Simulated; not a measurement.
One thermal frame of Ta (bcc), cell Ta54, started from the crystal [in the run: it stayed crystalline; mean temperature 1651 K (target 1640 K); density 15.78 g/cm³, volume +6 % from the start crystal's; mean pressure -0.6 GPa against a target of 0], 1640 K, computed (plane waves, PAW) at several levels on the same positions and k-sampling (one point, (1/4, 1/4, 1/4)); no spin polarisation or spin-orbit coupling.

The frame comes from MD with PBE. The base level is PBE (cutoff 420 eV), whose static pressure on this k-sampling is -1.3 GPa. On the run's last frame a denser k-mesh moved the forces by 0.070 eV/Å rms, the static pressure by 0.23 GPa and the free energy by 3 meV/atom, which is about how far such values are converged. That check is the base level's. Differences between levels on one k-sampling err less than the absolute values. Cutoffs of the other levels: 500 eV for r2SCAN, the files' default (420 eV for most) otherwise. Volume per atom 19.04 Å³.

| level | static pressure less the base's (GPa) | rms force change from the base (eV/Å) | cost |
|---|---|---|---|
| PBE | 0 | 0 | (base) |
| r2SCAN | ___ | 0.03 | (not compared) |

**Question.** What belongs in the gaps?

**Answer.** 
- r2SCAN, static pressure less the base's (GPa): -2.7

The program is a quantum-chemistry and plane-wave code.
